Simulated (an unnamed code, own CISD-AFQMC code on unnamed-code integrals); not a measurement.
H2BNO, SMILES `NB=O` (charge 0, multiplicity 1).

Cartesian coordinates (Å):
```xyz
5

N     -0.5785    -0.0016     0.0187
B      0.8021     0.0023    -0.0251
O      2.0147     0.0056    -0.0634
H     -1.1156    -0.8492     0.0708
H     -1.1227     0.8429    -0.0010
```
Charge 0, multiplicity 1.

Frozen-core energies in cc-pVTZ from the unnamed code at a geometry from B3LYP-D3(BJ)/def2-TZVP; the HF reference has <S^2> = 0.00 and the T1 diagnostic is 0.016.

```json
[
 {"level": "HF", "energy (Ha)": "-155.30442", "difference from CCSDT(Q) (mHa)": "565.50"},
 {"level": "MP2", "energy (Ha)": "-155.83961", "difference from CCSDT(Q) (mHa)": "30.31"},
 {"level": "CCSD", "energy (Ha)": "-155.84592", "difference from CCSDT(Q) (mHa)": "24.00"},
 {"level": "CCSD(T)", "energy (Ha)": "-155.86841", "difference from CCSDT(Q) (mHa)": "1.51"},
 {"level": "CCSDT", "energy (Ha)": "-155.86860", "difference from CCSDT(Q) (mHa)": "1.32"},
 {"level": "phaseless AFQMC, CISD trial (own CISD-AFQMC code on the unnamed code integrals; ±0.40 mHa)", "energy (Ha)": "-155.86921", "difference from CCSDT(Q) (mHa)": "0.71"},
 {"level": "CCSDT(Q)", "energy (Ha)": "-155.86992", "difference from CCSDT(Q) (mHa)": "0.00"}
]
```
